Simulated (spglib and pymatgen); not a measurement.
Space group R-3c, hexagonal axes (No. 167); a = 5.5162 Å, b = 5.5162 Å, c = 14.5911 Å, α = 90.00°, β = 90.00°, γ = 120.00°

| atom | site | symmetry | x | y | z |
|---|---|---|---|---|---|
| In | 12c | 3. | 0.0000 | 0.0000 | 0.1429 |
| O | 18e | .2 | 0.2965 | 0.2965 | 0.7500 |

In the conventional cell, repeated periodically, the O atom at (0.2965, 0.2965, 0.7500) of the first cell is removed; no atom relaxes.

What space group results, and how do the sites split?

Monoclinic, point group 2 (order 2, from 12), Pearson symbol mS58. (No energy is implied.) Sites in one of the equivalent settings:

Space group C2 (No. 5); a = 9.5544 Å, b = 5.5162 Å, c = 14.5911 Å, α = β = γ = 90.00°

```tsv
atom	site	symmetry	x	y	z
In	4c	1	0.3333	0.0000	0.0595
In	4c	1	0.0000	0.0000	0.1071
In	4c	1	0.1667	0.5000	0.2262
O	4c	1	0.3333	0.2965	0.1667
O	2a	2	0.0000	0.7035	0.0000
O	4c	1	0.1851	0.8518	0.1667
O	4c	1	0.1482	0.1482	0.0000
O	4c	1	0.0184	0.3518	0.8333
In	4c	1	0.0000	0.0000	0.3929
In	4c	1	0.3333	0.0000	0.5595
In	4c	1	0.3333	0.0000	0.2738
O	4c	1	0.1667	0.2035	0.3333
O	4c	1	0.3518	0.3518	0.5000
O	4c	1	0.1851	0.1482	0.6667
O	4c	1	0.0184	0.6482	0.3333
```

Structure: Materials Project mp-22323, relaxed with DFT. (spglib and pymatgen; tolerance 0.01 Å.)
